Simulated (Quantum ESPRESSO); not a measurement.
# A series of runs on ZrO2 (P2_1/c, 12 atoms in the cell)

```
ZrO2
1.0
    5.10863     0.00000     0.00000
    0.00000     5.18210     0.00000
   -0.86618     0.00000     5.21131
Zr O
4 8
Direct
  0.72369   0.95785   0.79040
  0.27631   0.04215   0.20960
  0.27631   0.45785   0.70960
  0.72369   0.54215   0.29040
  0.06921   0.16629   0.84383
  0.93079   0.83371   0.15617
  0.93079   0.66629   0.65617
  0.06921   0.33371   0.34383
  0.55070   0.25742   0.02140
  0.44930   0.74258   0.97860
  0.44930   0.75742   0.47860
  0.55070   0.24258   0.52140
```

Base run A: Quantum ESPRESSO with PBE, GBRV 1.5 ultrasoft (PBE) pseudopotentials, self-consistent single point.

Its settings: ecutwfc = 40 Ry; ecutrho = 320 Ry; occupations = smearing; smearing = fd; degauss = 0.0036749 Ry; potentials = {Zr: zr_pbe_v1.uspp.F.UPF, O: o_pbe_v1.2.uspp.F.UPF}; K_POINTS = automatic 3 3 3 0 0 0; conv_thr = 1e-10 Ry; mixing_beta = 0.4.

The starting cell comes from a database of computed structures (which also holds hypothetical and non-ambient phases and stackings), without a prior relaxation at this level. Its lattice was rescaled by a random factor within 2.5 % of one. In the base run, with a pressure of about 10 GPa the cell is away from its equilibrium volume at this level.

ΔF is the free energy per atom less that of run A. 

```tsv
run	mixing_ndim	ΔF (meV/atom)	pressure (GPa)	largest force (eV/Å)	gap on the mesh (eV)	iterations
A	default	0.00	10.14	0.209	3.875	14
B	2	0.00	10.14	0.209	3.875	15
C	4	0.00	10.14	0.209	3.875	15
D	6	0.00	10.14	0.209	3.875	14
E	12	0.00	10.14	0.209	3.875	13
F	16	0.00	10.14	0.209	3.875	13
G	20	0.00	10.14	0.209	3.875	13
```

Runs B, C, D, E, F, G gave the same state as A (within 1 meV/atom).
